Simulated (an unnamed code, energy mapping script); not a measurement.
# FeCl: energy mapping under PBE+U (4.5 eV)

How strongly do the moments of FeCl couple under PBE+U (4.5 eV)? The plan is to run several orders and fit a Heisenberg model.

Main program and level: unnamed code; PBE with U = 4.5 eV on Fe d, ortho-atomic projectors; plane waves, U on orthogonalised atomic orbitals unless named otherwise, collinear spin, no spin–orbit coupling.

This is a report of a sequence of runs, with most program output left out.

## 1. The starting structure

The structure is cubic, space group F-43m (No. 216). The conventional cell has a = 5.678 Å, b = 5.678 Å, c = 5.678 Å, α = 90.00°, β = 90.00°, γ = 90.00°. Nearest to Fe lie 4 Cl at 2.46 Å. Nearest to Cl lie 4 Fe at 2.46 Å. invented: CuI (F-43m) with Cl for I, Fe for Cu. Farther neighbours and most contacts between anions are not listed.

Structure file:

```cif
data_structure
_symmetry_space_group_name_H-M 'P 1'
_symmetry_Int_Tables_number 1
_cell_length_a 4.0152
_cell_length_b 4.0152
_cell_length_c 4.0152
_cell_angle_alpha 60.000
_cell_angle_beta 60.000
_cell_angle_gamma 60.000
_cell_volume 45.77
loop_
_atom_site_label
_atom_site_type_symbol
_atom_site_fract_x
_atom_site_fract_y
_atom_site_fract_z
_atom_site_occupancy
Fe1 Fe 0.25000 0.25000 0.25000 1
Cl2 Cl 0.00000 0.00000 0.00000 1
```

This cell was built for the study (invented: CuI (F-43m) with Cl for I, Fe for Cu), not taken from an experiment; the compound need not form in this structure.

The cell was relaxed beforehand in the unnamed code under PBE with U = 4.5 eV on Fe d, ortho-atomic projectors, from parallel moments.

The U corrects the self-interaction that lets semilocal functionals spread d and f electrons too far. Its value here is typed, not computed.

## 2. Which atoms carry moments

One run in the crystal's own cell, under PBE with U = 4.05 eV on Fe d, ortho-atomic projectors, shows which elements keep a moment. Transition or f elements with 0.3 μB or more enter the spin model; moments induced on other atoms do not.

input.yaml

```yaml
crystal:
  lattice:
    - [0.0, 2.839141712, 2.839141712]
    - [2.839141712, 0.0, 2.839141712]
    - [2.839141712, 2.839141712, 0.0]
  atoms:
    - { symbol: Fe, position: [0.25, 0.25, 0.25], spin: 4.0 }
    - { symbol: Cl, position: [0.0, 0.0, 0.0] }
magnetization:
  spin_polarized: true
kpoints:
  mp_grid: { grid: [8, 8, 8] }
hamiltonian:
  xc: pbe
  hubbard:
    sites: [{ species: Fe, l: d, u_eff: 4.05 }]
    projectors: ortho-atomic
scf:
  occupations: { method: fermi_dirac, width: 0.05 }
output:
  eigenvalues: true
```

The run is started by

```bash
> dft run input.yaml --threads 4 --pin off --max-ram 8192MiB --backend cpu --events-out ev --progress --plain --runs-dir out
```

Elapsed: 6.3 s, on 4 threads of Arm Neoverse V2, shared host; peak memory 0.6 GiB.

Spin moment in the sphere by atom:

| atom | spin moment in the sphere (μB) |
| --- | --- |
| Fe1 | 2.71 |
| Cl2 | 0.02 |

The run ends ferromagnetic; Fe carries the moments.

## 3. Seed run in the crystal's own cell

A corrected shell can settle in several orbital fillings. One parallel run, with an occupation width a fifth wider than the orders use, therefore is to supply the occupation matrices. All orders start from them.

input.yaml, the sections that differ from step 2:

```yaml
hamiltonian:
  xc: pbe
  hubbard:
    sites: [{ species: Fe, l: d, u_eff: 4.5 }]
    projectors: ortho-atomic
scf:
  occupations: { method: fermi_dirac, width: 0.06 }
# crystal, magnetization, kpoints, output: as in step 2
```

The job ended after 6 s (4 threads; peak memory 0.6 GiB; 22 s of CPU time).

Read from the output:

```
final state                       : ferromagnetic
electrons in the corrected shells : 6.964 e
largest moment                    : 2.707 μB
```

## 4. Run 1 (parallel; cell A, 4 atoms)

The parallel order is the zero of energy for this cell and mesh.

input.yaml

```yaml
crystal:
  lattice:
    - [0.0, -2.839141712, -2.839141712]
    - [0.0, 2.839141712, -2.839141712]
    - [5.678283424, 0.0, 0.0]
  atoms:
    - { symbol: Fe, position: [0.0, 0.5, 0.75], spin: 4.0 }
    - { symbol: Fe, position: [0.5, 0.0, 0.25], spin: 4.0 }
    - { symbol: Cl, position: [0.5, 0.5, 0.5] }
    - { symbol: Cl, position: [0.0, 0.0, 0.0] }
magnetization:
  spin_polarized: true
kpoints:
  mp_grid: { grid: [7, 7, 5] }
hamiltonian:
  xc: pbe
  hubbard:
    sites:
      - { species: Fe, l: d, u_eff: 4.5 }
      - { site: 0, l: d, u_eff: 4.5, starting_ns: [{ spin: up, occupation_matrix: fe1_major }, { spin: down, occupation_matrix: fe1_minor }] }
      - { site: 1, l: d, u_eff: 4.5, starting_ns: [{ spin: up, occupation_matrix: fe1_major }, { spin: down, occupation_matrix: fe1_minor }] }
    projectors: ortho-atomic
    occupation_matrices:
      fe1_major:
        matrix:
          - [0.986, 0.0, 0.0, 0.0, 0.0]
          - [0.0, 0.987, 0.0, 0.0, 0.0]
          - [0.0, 0.0, 0.987, 0.0, 0.0]
          - [0.0, 0.0, 0.0, 0.986, 0.0]
          - [0.0, 0.0, 0.0, 0.0, 0.987]
      fe1_minor:
        matrix:
          - [0.97, 0.0, 0.0, 0.0, 0.0]
          - [0.0, 0.03, 0.0, 0.0, 0.0]
          - [0.0, 0.0, 0.03, 0.0, 0.0]
          - [0.0, 0.0, 0.0, 0.97, 0.0]
          - [0.0, 0.0, 0.0, 0.0, 0.03]
scf:
  occupations: { method: fermi_dirac, width: 0.05 }
output:
  eigenvalues: true
  write_density: true
  write_potential: true
  elf: true
  volumetric_format: npy
```

The job ended after 6.6 s (4 threads; peak memory 0.43 GiB).

Spin moment in the sphere by atom:

| atom | spin moment in the sphere (μB) |
| --- | --- |
| Fe1 | 2.71 |
| Fe2 | 2.71 |
| Cl3 | 0.01 |
| Cl4 | 0.01 |

The run ends ferromagnetic.

Spin density in the ac plane of the conventional cell at fractional y = 0.000, with atoms of Cl within 0.2 Å of it.

Ten even steps from '0' (-2.06 × 1e-3 e/Å³) to '9' (9.16 × 1e-3 e/Å³), each cell a mean:
```
6523677666774235
4224798768986323
2222589768963222
4551057656620354
6784124334312687
6898422222236997
6787522453246886
5666424665235666
6677523565236776
6898522342247987
6896322222225897
5662035445510576
3431268667841243
2223699768984222
5324788667885324
6523566656664246
```
Columns run along a (5.7 Å), rows up along c (5.7 Å), edges of the conventional cell, whose origin can differ from the input's. Atoms in or near the plane, at fractional coordinates: Cl at (0.50, 0.50), Cl at (0.00, 0.00).

ELF in the ac plane of the conventional cell at fractional y = 0.000, with atoms of Cl within 0.2 Å of it. It is the smooth field of the valence electrons, not physical close to the nuclei.

Values, 16 rows by 16 columns, each cell a mean:
```
0.55 0.78 0.83 0.63 0.26 0.07 0.02 0.01 0.01 0.02 0.04 0.14 0.45 0.77 0.84 0.66
0.83 0.84 0.75 0.44 0.16 0.07 0.03 0.02 0.02 0.03 0.05 0.10 0.28 0.63 0.82 0.84
0.79 0.71 0.48 0.22 0.13 0.09 0.07 0.07 0.07 0.06 0.08 0.11 0.16 0.34 0.62 0.77
0.49 0.37 0.20 0.16 0.17 0.13 0.16 0.26 0.28 0.20 0.13 0.15 0.17 0.17 0.28 0.45
0.16 0.12 0.10 0.14 0.16 0.23 0.44 0.63 0.66 0.55 0.31 0.18 0.15 0.11 0.10 0.14
0.04 0.04 0.06 0.10 0.21 0.48 0.75 0.83 0.84 0.81 0.63 0.32 0.13 0.08 0.05 0.04
0.01 0.02 0.04 0.11 0.37 0.71 0.85 0.78 0.74 0.83 0.81 0.54 0.20 0.06 0.03 0.02
0.01 0.01 0.04 0.15 0.49 0.79 0.83 0.55 0.41 0.74 0.84 0.66 0.29 0.07 0.02 0.01
0.01 0.02 0.04 0.14 0.45 0.77 0.84 0.65 0.55 0.78 0.83 0.63 0.26 0.07 0.02 0.01
0.02 0.03 0.05 0.10 0.28 0.63 0.83 0.84 0.83 0.85 0.75 0.44 0.16 0.06 0.03 0.02
0.07 0.06 0.08 0.11 0.17 0.34 0.63 0.77 0.79 0.72 0.48 0.23 0.13 0.09 0.07 0.07
0.29 0.21 0.13 0.15 0.17 0.17 0.28 0.45 0.49 0.37 0.20 0.16 0.17 0.13 0.16 0.26
0.66 0.54 0.31 0.17 0.15 0.11 0.10 0.14 0.15 0.12 0.10 0.14 0.16 0.22 0.44 0.63
0.84 0.81 0.63 0.31 0.13 0.08 0.05 0.04 0.04 0.04 0.06 0.10 0.20 0.48 0.75 0.83
0.73 0.83 0.81 0.55 0.21 0.07 0.03 0.02 0.01 0.02 0.04 0.12 0.37 0.72 0.84 0.78
0.37 0.73 0.84 0.67 0.29 0.07 0.02 0.01 0.01 0.01 0.04 0.16 0.49 0.79 0.82 0.54
```
Columns run along a (5.7 Å), rows up along c (5.7 Å), edges of the conventional cell, whose origin can differ from the input's. Atoms in or near the plane, at fractional coordinates: Cl at (0.50, 0.50), Cl at (0.00, 0.00).

## 5. Run 2 (compensated +−; cell A, 4 atoms)

This order reverses 8 of the 12 neighbours at 4.01 Å, 0 of the 6 neighbours at 5.68 Å and 16 of the 24 neighbours at 6.95 Å, counted for an average magnetic atom.

Changes to input.yaml since step 4:

```diff
@@ -7,3 +7,3 @@
     - { symbol: Fe, position: [0.0, 0.5, 0.75], spin: 4.0 }
-    - { symbol: Fe, position: [0.5, 0.0, 0.25], spin: 4.0 }
+    - { symbol: Fe, position: [0.5, 0.0, 0.25], spin: -4.0 }
     - { symbol: Cl, position: [0.5, 0.5, 0.5] }
@@ -20,3 +20,3 @@
       - { site: 0, l: d, u_eff: 4.5, starting_ns: [{ spin: up, occupation_matrix: fe1_major }, { spin: down, occupation_matrix: fe1_minor }] }
-      - { site: 1, l: d, u_eff: 4.5, starting_ns: [{ spin: up, occupation_matrix: fe1_major }, { spin: down, occupation_matrix: fe1_minor }] }
+      - { site: 1, l: d, u_eff: 4.5, starting_ns: [{ spin: up, occupation_matrix: fe1_minor }, { spin: down, occupation_matrix: fe1_major }] }
     projectors: ortho-atomic
```

It took 6.5 s on 4 threads; peak memory 0.44 GiB.

Spin moment in the sphere by atom:

| atom | spin moment in the sphere (μB) |
| --- | --- |
| Fe1 | 2.69 |
| Fe2 | -2.69 |
| Cl3 | 0.00 |
| Cl4 | 0.00 |

The run ends antiferromagnetic, 22.02 meV a magnetic atom below the parallel order of its cell.

Spin density in the ac plane of the conventional cell at fractional y = 0.000, with atoms of Cl within 0.2 Å of it.

Values in units of 1e-3 e/Å³, 16 rows by 16 columns, each cell a mean:
```
 3.8  8.4  5.8  0.4 -3.4 -5.5 -5.0 -2.5  1.0  4.0  5.4  4.9  1.5 -3.2 -7.5 -7.9
 3.1  7.9  4.5 -0.7 -5.5 -7.8 -6.7 -3.3  1.2  5.3  7.7  7.0  3.2 -2.1 -7.0 -6.9
 0.8  2.4  1.3  0.3 -2.7 -7.2 -7.3 -3.5  1.3  5.7  7.9  5.0  0.7 -0.9 -2.0 -2.0
-0.6 -2.3 -2.3  1.5  2.3 -2.8 -5.0 -2.5  1.0  4.0  4.6 -0.1 -2.8  0.8  2.9  1.4
-1.2 -5.1 -6.4 -2.3  1.5  0.2 -0.7 -0.1  0.1  0.3  0.5 -1.3 -0.2  5.0  6.4  3.2
-1.3 -5.8 -8.3 -6.5 -2.2  1.5  4.5  4.2 -1.8 -5.1 -3.0  0.3  4.5  8.0  7.4  3.5
-1.1 -4.7 -6.6 -5.9 -2.4  2.8  8.0  8.5 -3.9 -9.3 -5.5  0.0  4.5  6.7  5.9  2.9
-0.9 -3.6 -4.9 -4.2 -1.3  3.4  6.4  6.0 -3.0 -6.5 -5.4 -0.8  3.2  4.8  4.4  2.3
-1.0 -4.0 -5.5 -4.9 -1.8  3.2  7.5  7.9 -3.8 -8.4 -5.7 -0.4  3.7  5.5  4.9  2.5
-1.2 -5.3 -7.7 -6.6 -2.6  2.3  6.9  6.9 -3.1 -7.9 -4.6  0.3  4.9  7.6  6.7  3.3
-1.3 -5.8 -7.9 -5.1 -0.8  0.9  2.0  2.0 -0.8 -2.3 -1.4 -0.3  2.8  7.2  7.3  3.5
-1.0 -4.0 -4.5  0.1  2.8 -0.8 -2.9 -1.4  0.6  2.3  2.3 -1.5 -2.3  2.8  5.0  2.5
-0.1 -0.3 -0.5  1.3  0.1 -5.0 -6.5 -3.2  1.3  5.1  6.5  2.3 -1.5 -0.2  0.7  0.1
 1.8  5.1  3.0 -0.3 -4.5 -8.0 -7.4 -3.5  1.3  5.7  8.3  6.5  2.2 -1.5 -4.5 -4.2
 3.9  9.2  5.5 -0.3 -4.8 -6.8 -5.9 -2.9  1.1  4.7  6.6  6.1  2.6 -2.7 -8.0 -8.4
 3.0  6.4  5.4  1.3 -2.8 -4.6 -4.4 -2.3  0.9  3.6  4.9  3.7  0.9 -3.7 -6.5 -5.9
```
Columns run along a (5.7 Å), rows up along c (5.7 Å), edges of the conventional cell, whose origin can differ from the input's. Atoms in or near the plane, at fractional coordinates: Cl at (0.50, 0.50), Cl at (0.00, 0.00).

ELF in the ac plane of the conventional cell at fractional y = 0.000, with atoms of Cl within 0.2 Å of it. It is the smooth field of the valence electrons, not physical close to the nuclei.

Ten even steps from '_' (0.01) to '@' (0.85), each cell a mean:
```
**@@@@##::____________..++@@@@##
@@@@%%++..____________..--##@@@@
@@%%++::..____________....--##@@
++==::........::--::........--++
..........::++####**--..........
______..::++%%@@@@@@##--..______
______..==%%@@@@%%@@@@**::______
______..++@@@@**==%%@@##--______
______..++@@@@##**@@@@##::______
______..--##@@@@@@@@%%++..______
______....--##@@@@%%++::..______
--::........--++++==::........::
##**--....................::++##
@@@@##--..____________..::++%%@@
%%@@@@**::____________..==%%@@@@
==%%@@##--____________..++@@@@**
```
Columns run along a (5.7 Å), rows up along c (5.7 Å), edges of the conventional cell, whose origin can differ from the input's. Atoms in or near the plane, at fractional coordinates: Cl at (0.50, 0.50), Cl at (0.00, 0.00).

## 6. Order 3: parallel, cell B of 4 atoms

The parallel order again, as the reference for this cell.

This run holds the same structure in another cell (c 5.678 → 6.954 Å, α 90.0 → 73.2°, β 90.0 → 73.2°, γ 90.0 → 60.0°).

input.yaml

```yaml
crystal:
  lattice:
    - [0.0, -2.839141712, -2.839141712]
    - [-2.839141712, 0.0, -2.839141712]
    - [2.839141712, 2.839141712, -5.678283424]
  atoms:
    - { symbol: Fe, position: [0.125, 0.125, 0.625], spin: 4.0 }
    - { symbol: Fe, position: [0.625, 0.625, 0.125], spin: 4.0 }
    - { symbol: Cl, position: [0.5, 0.5, 0.5] }
    - { symbol: Cl, position: [0.0, 0.0, 0.0] }
magnetization:
  spin_polarized: true
kpoints:
  mp_grid: { grid: [8, 8, 8] }
hamiltonian:
  xc: pbe
  hubbard:
    sites:
      - { species: Fe, l: d, u_eff: 4.5 }
      - { site: 0, l: d, u_eff: 4.5, starting_ns: [{ spin: up, occupation_matrix: fe1_major }, { spin: down, occupation_matrix: fe1_minor }] }
      - { site: 1, l: d, u_eff: 4.5, starting_ns: [{ spin: up, occupation_matrix: fe1_major }, { spin: down, occupation_matrix: fe1_minor }] }
    projectors: ortho-atomic
    occupation_matrices:
      fe1_major:
        matrix:
          - [0.986, 0.0, 0.0, 0.0, 0.0]
          - [0.0, 0.987, 0.0, 0.0, 0.0]
          - [0.0, 0.0, 0.987, 0.0, 0.0]
          - [0.0, 0.0, 0.0, 0.986, 0.0]
          - [0.0, 0.0, 0.0, 0.0, 0.987]
      fe1_minor:
        matrix:
          - [0.97, 0.0, 0.0, 0.0, 0.0]
          - [0.0, 0.03, 0.0, 0.0, 0.0]
          - [0.0, 0.0, 0.03, 0.0, 0.0]
          - [0.0, 0.0, 0.0, 0.97, 0.0]
          - [0.0, 0.0, 0.0, 0.0, 0.03]
scf:
  occupations: { method: fermi_dirac, width: 0.05 }
output:
  eigenvalues: true
```

Run time: 13 s. Hardware: 4 threads; peak memory 0.58 GiB; 50 s of CPU time.

The run ends ferromagnetic. For each magnetic atom its energy differs from the parallel run of the first cell by 0.01 meV, an error that one common reference would have brought in.

## 7. Order 4: compensated +−, cell B of 4 atoms

This order reverses 6 of the 12 neighbours at 4.01 Å, 6 of the 6 neighbours at 5.68 Å and 12 of the 24 neighbours at 6.95 Å, counted for an average magnetic atom.

Changes to input.yaml since step 6:

```diff
@@ -7,3 +7,3 @@
     - { symbol: Fe, position: [0.125, 0.125, 0.625], spin: 4.0 }
-    - { symbol: Fe, position: [0.625, 0.625, 0.125], spin: 4.0 }
+    - { symbol: Fe, position: [0.625, 0.625, 0.125], spin: -4.0 }
     - { symbol: Cl, position: [0.5, 0.5, 0.5] }
@@ -20,3 +20,3 @@
       - { site: 0, l: d, u_eff: 4.5, starting_ns: [{ spin: up, occupation_matrix: fe1_major }, { spin: down, occupation_matrix: fe1_minor }] }
-      - { site: 1, l: d, u_eff: 4.5, starting_ns: [{ spin: up, occupation_matrix: fe1_major }, { spin: down, occupation_matrix: fe1_minor }] }
+      - { site: 1, l: d, u_eff: 4.5, starting_ns: [{ spin: up, occupation_matrix: fe1_minor }, { spin: down, occupation_matrix: fe1_major }] }
     projectors: ortho-atomic
```

The job ended after 13 s (4 threads; peak memory 0.6 GiB).

The run ends antiferromagnetic, 17.49 meV a magnetic atom below the parallel order of its cell.

## 8. Run 5 (parallel; cell C, 6 atoms)

input.yaml

```yaml
crystal:
  lattice:
    - [0.0, -2.839141712, -2.839141712]
    - [-5.678283424, 0.0, 0.0]
    - [2.839141712, 5.678283424, -2.839141712]
  atoms:
    - { symbol: Fe, position: [0.166666667, 0.416666667, 0.333333333], spin: 4.0 }
    - { symbol: Fe, position: [0.833333333, 0.083333333, 0.666666667], spin: 4.0 }
    - { symbol: Fe, position: [0.5, 0.75, 0.0], spin: 4.0 }
    - { symbol: Cl, position: [0.666666667, 0.666666667, 0.333333333] }
    - { symbol: Cl, position: [0.333333333, 0.333333333, 0.666666667] }
    - { symbol: Cl, position: [0.0, 0.0, 0.0] }
magnetization:
  spin_polarized: true
kpoints:
  mp_grid: { grid: [7, 7, 7] }
hamiltonian:
  xc: pbe
  hubbard:
    sites:
      - { species: Fe, l: d, u_eff: 4.5 }
      - { site: 0, l: d, u_eff: 4.5, starting_ns: [{ spin: up, occupation_matrix: fe1_major }, { spin: down, occupation_matrix: fe1_minor }] }
      - { site: 1, l: d, u_eff: 4.5, starting_ns: [{ spin: up, occupation_matrix: fe1_major }, { spin: down, occupation_matrix: fe1_minor }] }
      - { site: 2, l: d, u_eff: 4.5, starting_ns: [{ spin: up, occupation_matrix: fe1_major }, { spin: down, occupation_matrix: fe1_minor }] }
    projectors: ortho-atomic
    occupation_matrices:
      fe1_major:
        matrix:
          - [0.986, 0.0, 0.0, 0.0, 0.0]
          - [0.0, 0.987, 0.0, 0.0, 0.0]
          - [0.0, 0.0, 0.987, 0.0, 0.0]
          - [0.0, 0.0, 0.0, 0.986, 0.0]
          - [0.0, 0.0, 0.0, 0.0, 0.987]
      fe1_minor:
        matrix:
          - [0.97, 0.0, 0.0, 0.0, 0.0]
          - [0.0, 0.03, 0.0, 0.0, 0.0]
          - [0.0, 0.0, 0.03, 0.0, 0.0]
          - [0.0, 0.0, 0.0, 0.97, 0.0]
          - [0.0, 0.0, 0.0, 0.0, 0.03]
scf:
  occupations: { method: fermi_dirac, width: 0.05 }
output:
  eigenvalues: true
```

Run time: 34 s. Hardware: 4 threads; peak memory 0.92 GiB; 2.2 min of CPU time.

The run ends ferromagnetic. For each magnetic atom its energy differs from the parallel run of the first cell by -0.02 meV, an error that one common reference would have brought in.

## 9. Order 6: uncompensated ++−, cell C of 6 atoms

This order reverses 6.67 of the 12 neighbours at 4.01 Å, 2.67 of the 6 neighbours at 5.68 Å and 8 of the 24 neighbours at 6.95 Å, counted for an average magnetic atom.

Changes to input.yaml since step 8:

```diff
@@ -8,3 +8,3 @@
     - { symbol: Fe, position: [0.833333333, 0.083333333, 0.666666667], spin: 4.0 }
-    - { symbol: Fe, position: [0.5, 0.75, 0.0], spin: 4.0 }
+    - { symbol: Fe, position: [0.5, 0.75, 0.0], spin: -4.0 }
     - { symbol: Cl, position: [0.666666667, 0.666666667, 0.333333333] }
@@ -23,3 +23,3 @@
       - { site: 1, l: d, u_eff: 4.5, starting_ns: [{ spin: up, occupation_matrix: fe1_major }, { spin: down, occupation_matrix: fe1_minor }] }
-      - { site: 2, l: d, u_eff: 4.5, starting_ns: [{ spin: up, occupation_matrix: fe1_major }, { spin: down, occupation_matrix: fe1_minor }] }
+      - { site: 2, l: d, u_eff: 4.5, starting_ns: [{ spin: up, occupation_matrix: fe1_minor }, { spin: down, occupation_matrix: fe1_major }] }
     projectors: ortho-atomic
```

Elapsed: 48 s, on 4 threads; peak memory 0.94 GiB.

The run ends ferrimagnetic, 18.97 meV a magnetic atom below the parallel order of its cell.

## 10. Run 7 (parallel; cell D, 6 atoms)

This run holds the same structure in another cell (b 5.678 → 4.015 Å, c 6.954 → 8.978 Å, α 114.1 → 102.9°, β 106.8 → 102.9°).

input.yaml

```yaml
crystal:
  lattice:
    - [0.0, 2.839141712, 2.839141712]
    - [0.0, 2.839141712, -2.839141712]
    - [-8.517425136, -2.839141712, 0.0]
  atoms:
    - { symbol: Fe, position: [0.416666667, 0.916666667, 0.833333333], spin: 4.0 }
    - { symbol: Fe, position: [0.75, 0.25, 0.5], spin: 4.0 }
    - { symbol: Fe, position: [0.083333333, 0.583333333, 0.166666667], spin: 4.0 }
    - { symbol: Cl, position: [0.0, 0.0, 0.0] }
    - { symbol: Cl, position: [0.333333333, 0.333333333, 0.666666667] }
    - { symbol: Cl, position: [0.666666667, 0.666666667, 0.333333333] }
magnetization:
  spin_polarized: true
kpoints:
  mp_grid: { grid: [7, 7, 7] }
hamiltonian:
  xc: pbe
  hubbard:
    sites:
      - { species: Fe, l: d, u_eff: 4.5 }
      - { site: 0, l: d, u_eff: 4.5, starting_ns: [{ spin: up, occupation_matrix: fe1_major }, { spin: down, occupation_matrix: fe1_minor }] }
      - { site: 1, l: d, u_eff: 4.5, starting_ns: [{ spin: up, occupation_matrix: fe1_major }, { spin: down, occupation_matrix: fe1_minor }] }
      - { site: 2, l: d, u_eff: 4.5, starting_ns: [{ spin: up, occupation_matrix: fe1_major }, { spin: down, occupation_matrix: fe1_minor }] }
    projectors: ortho-atomic
    occupation_matrices:
      fe1_major:
        matrix:
          - [0.986, 0.0, 0.0, 0.0, 0.0]
          - [0.0, 0.987, 0.0, 0.0, 0.0]
          - [0.0, 0.0, 0.987, 0.0, 0.0]
          - [0.0, 0.0, 0.0, 0.986, 0.0]
          - [0.0, 0.0, 0.0, 0.0, 0.987]
      fe1_minor:
        matrix:
          - [0.97, 0.0, 0.0, 0.0, 0.0]
          - [0.0, 0.03, 0.0, 0.0, 0.0]
          - [0.0, 0.0, 0.03, 0.0, 0.0]
          - [0.0, 0.0, 0.0, 0.97, 0.0]
          - [0.0, 0.0, 0.0, 0.0, 0.03]
scf:
  occupations: { method: fermi_dirac, width: 0.05 }
output:
  eigenvalues: true
```

Run time: 22 s. Hardware: 4 threads; peak memory 0.71 GiB.

The run ends ferromagnetic. For each magnetic atom its energy differs from the parallel run of the first cell by -0.01 meV, an error that one common reference would have brought in.

(Continued in part 2 of 2.)

[Logs and program files are shortened in this print: banners, set-up blocks, solver, clock and traceback lines can be left out without a mark of their own.]

[Logs are printed without paths, hosts, clocks, repeated set-up lines and the standing remarks that a program may print on its own settings, such as how far it seeks lower states.]

[Hosts, paths, dates, database ids (printed as entryN), source tags and the programs' standing remarks are cut or masked in the printed files.]

[Where a cell is said to come from a database of computed structures, the database is the Materials Project.]
